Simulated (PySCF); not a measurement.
Gas-phase reaction: 2 GeH2 + C4H8 (cyclic) = 2 CH3GeH3 + 2 C

Computed with PySCF (xtb for GFN2) and rigid-rotor harmonic-oscillator thermochemistry at 1 bar. † marks an energy on the PBE0/def2-TZVP geometry and frequencies; other levels use their own. 6-31G* has spherical d functions here. Open shells (unrestricted): C (multiplicity 3, electronic degeneracy 9); the rest are closed-shell singlets. GFN2 has no spin-polarisation term. Spin-orbit splitting is ignored; it lowers the true energy and changes the entropy of C. B3LYP is the form with VWN-RPA correlation. Ge: all electrons, no relativistic terms. GeH2: computed as isolated molecules; such fragments, hydroxides, amides, oligomers or adducts are transient or little studied in the gas. The harmonic model lacks anharmonicity and excited electronic states, which grow with temperature; levels with a mode under 35 cm⁻¹ are left out. Internal rotation in CH3GeH3 is treated as a harmonic vibration of one conformer, which makes the entropy rough.

ΔH° and ΔS° at 298 K: B3LYP/def2-TZVP† 982 kJ, 151 J/K; GFN2-xTB 1717 kJ, 146 J/K; HF/6-31G* 640 kJ, 149 J/K.

Problem. With the heat capacities included, give log10 K (1 bar) at 600, 800, 1200, 1600, 2500 K from B3LYP/def2-TZVP†, GFN2-xTB, HF/6-31G*.

Solution. 
```csv
T (K),B3LYP/def2-TZVP†,GFN2-xTB,HF/6-31G*
600,-77.2,-141.4,-47.5
800,-55.5,-103.8,-33.3
1200,-33.7,-65.9,-18.9
1600,-22.7,-47.0,-11.6
2500,-10.8,-26.4,-3.6
```
